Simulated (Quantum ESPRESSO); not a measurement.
Field gradients of Cs$_{3}$AsI$_{6}$ from a PBE PAW density (pw.x of a modified build of Quantum ESPRESSO, JTH datasets) with the all-electron reconstruction of Petrilli and co-workers, 20 Ha, k-mesh 3×3×3 through Γ:

```xyz
10
Lattice="0.0000 6.4966 6.4966 6.4966 0.0000 6.4966 6.4966 6.4966 0.0000" Properties=species:S:1:pos:R:3 pbc="T T T"
Cs     9.7449     9.7449     9.7449
Cs     3.2483     3.2483     3.2483
Cs     6.4966     6.4966     6.4966
As     0.0000     0.0000     0.0000
I      2.8810     6.4966     6.4966
I     10.1122     6.4966     6.4966
I      6.4966     2.8810     6.4966
I      6.4966    10.1122     6.4966
I      6.4966     6.4966     2.8810
I      6.4966     6.4966    10.1122
```
The geometry is a computed Materials Project entry, not a measured one. It is Cs3AsI6 in Fm-3m; whether this form has been observed was not checked. Stability against distortions was not tested.

Vzz is the sum of three terms, each taken along its main axis: the smooth valence density, the ions (nucleus and frozen core) with the augmentation charges of all other spheres, and the all-electron minus smooth density in the atom's own sphere. The split hangs on the datasets.  Cores are frozen. I had no test against all-electron runs. Spin–orbit coupling is left out, a limit on I.

```json
[
 {"site": "I (atoms 5, 6, 7, 8, 9, 10)", "smooth valence density": "-0.078", "ions and other spheres": "0.126", "own sphere": "(withheld)", "Vzz (a.u.)": "(withheld)"}
]
```

Question: Some entries are withheld; supply them.

Answer: 
- I (atoms 5, 6, 7, 8, 9, 10), own sphere: 4.671
- I (atoms 5, 6, 7, 8, 9, 10), Vzz (a.u.): 4.719
